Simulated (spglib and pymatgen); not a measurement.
# K₃Ta₂Cu₃Se₈: a form to analyse

```cif
data_Cu12K12Se32Ta8
_chemical_formula_sum 'K12 Ta8 Cu12 Se32'
_space_group_name_H-M_alt 'C2/c'
_space_group_IT_number 15
_space_group_name_Hall '-C 2yc'
_cell_length_a 24.49498
_cell_length_b 5.70842
_cell_length_c 15.01220
_cell_angle_alpha 90.000
_cell_angle_beta 120.956
_cell_angle_gamma 90.000
loop_
_atom_site_label
_atom_site_type_symbol
_atom_site_symmetry_multiplicity
_atom_site_Wyckoff_symbol
_atom_site_fract_x
_atom_site_fract_y
_atom_site_fract_z
_atom_site_occupancy
K1 K 8 f 0.30730 0.04020 0.40470 1
K2 K 4 a 0.00000 0.00000 0.00000 1
Ta1 Ta 8 f 0.12440 0.28220 0.27840 1
Cu1 Cu 4 e 0.00000 0.27550 0.25000 1
Cu2 Cu 8 f 0.37750 0.28160 0.22060 1
Se1 Se 8 f 0.09110 0.04120 0.37550 1
Se2 Se 8 f 0.03540 0.52310 0.15640 1
Se3 Se 8 f 0.15670 0.03150 0.18410 1
Se4 Se 8 f 0.28820 0.02930 0.10750 1
```

**Question.** List the strongest reflections for Mo Kα radiation (λ = 0.71073 Å).

**Answer.** Simulated powder pattern, Mo Kα, λ = 0.71073 Å (kinematic, ideal powder, no thermal factors, no anomalous dispersion; the 30 strongest lines at most, above 1 %, up to 2θ = 45°):

| 2θ (°) | I/Imax (%) | hkl |
|---|---|---|
| 5.46 | 28 | (-2 0 2) |
| 6.33 | 100 | (002) |
| 7.05 | 46 | (-4 0 2) |
| 7.64 | 25 | (-1 1 1) |
| 7.76 | 28 | (400) |
| 8.43 | 12 | (111) |
| 11.05 | 11 | (-5 1 2) |
| 11.23 | 11 | (-1 1 3) |
| 12.06 | 16 | (510) |
| 12.30 | 18 | (402) |
| 12.78 | 30 | (312) |
| 13.40 | 57 | (-5 1 4) |
| 14.13 | 7.1 | (-8 0 4) |
| 15.66 | 13 | (022) |
| 16.29 | 12 | (420) |
| 16.44 | 7.7 | (-6 0 6) |
| 18.19 | 12 | (-2 2 4) |
| 18.99 | 17 | (-10 0 6) |
| 19.16 | 27 | (024) |
| 19.63 | 22 | (802) |
| 19.67 | 38 | (-8 2 2) |
| 20.83 | 6.8 | (224) |
| 21.19 | 13 | (820) |
| 22.21 | 10 | (-10 2 4) |
| 22.58 | 22 | (-2 2 6) |
| 22.77 | 18 | (-10 0 8) |
| 23.80 | 8.8 | (316) |
| 24.73 | 13 | (804)+(-12 2 4) |
| 29.02 | 7.2 | (041) |
| 30.17 | 7.7 | (-2 0 10)+(915) |

Coordinates from mp-1200105 of the Materials Project (computed, not measured). (spglib and pymatgen; tolerance 0.01 Å.)
